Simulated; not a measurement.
Hot Ge (diamond structure), 1000 atoms: energy against temperature

The numbers are results of PBE, support functions at accuracy medium on the grid of 370 eV (norm-conserving potentials), not measurements.

Single frames of 1000 atoms drawn from molecular dynamics with an empirical interatomic potential, not with PBE, and scaled to the PBE lattice parameter; each solved once with support functions at the zone centre, smearing at the temperature, classical nuclei, no spin, no spin-orbit coupling. Energies hold the electrons' smearing term. All 6 runs at hand. Second frames and liquids are not counted.

```csv
T (K),energy over the static crystal (meV/atom),fit,residual
100,7.8,8.2,-0.4
300,25.0,24.9,0.1
500,42.6,42.0,0.6
700,58.7,59.4,-0.7
900,77.5,77.2,0.3
```

Least squares on these 5 rows with b·T + c·T² gives b = 0.08168, c = 4.611e-6; the standard error (residuals over rows less coefficients) is 0.62 meV/atom. It is the least of the forms tried; the others: b·T, 0.77 meV/atom. In units of (3/2)k_B, b is 0.63; it would be 1 for harmonic frames drawn from PBE's own surface.

Task: One run of the series is withheld: T (K) 1100. What does the fit predict for it, and what does the run give?

Result: The fit gives 95.4 meV/atom; the run gives 94.1 meV/atom. The fit is high by 1.3 meV/atom, about 2 times its standard error. The row lies beyond the fitted range.
